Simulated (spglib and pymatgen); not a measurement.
```cif
data_CoGa5Tm
_chemical_formula_sum 'Tm1 Ga5 Co1'
_space_group_name_H-M_alt 'P4/mmm'
_space_group_IT_number 123
_space_group_name_Hall '-P 4 2'
_cell_length_a 4.15232
_cell_length_b 4.15232
_cell_length_c 6.71157
_cell_angle_alpha 90.000
_cell_angle_beta 90.000
_cell_angle_gamma 90.000
loop_
_atom_site_label
_atom_site_type_symbol
_atom_site_symmetry_multiplicity
_atom_site_Wyckoff_symbol
_atom_site_fract_x
_atom_site_fract_y
_atom_site_fract_z
_atom_site_occupancy
Tm1 Tm 1 a 0.00000 0.00000 0.00000 1
Ga1 Ga 4 i 0.00000 0.50000 0.30993 1
Ga2 Ga 1 c 0.50000 0.50000 0.00000 1
Co1 Co 1 b 0.00000 0.00000 0.50000 1
```

Question: Do the factor-group analysis of the Γ-point phonons.

Answer: Point group 4/mmm, 7 atoms in the primitive cell, 21 modes. Γ = A1g + B1g + 2Eg + 4A2u + B2u + 5Eu. Acoustic: A2u + Eu. IR active: 3A2u + 4Eu. Raman active: A1g + B1g + 2Eg. Silent: B2u. (Labels as in phonopy's character tables, standard setting.)

The structure is the DFT-relaxed one (GGA, GGA+U or r2SCAN) of Materials Project entry mp-1025257. By spglib and pymatgen, symprec 0.01 Å.
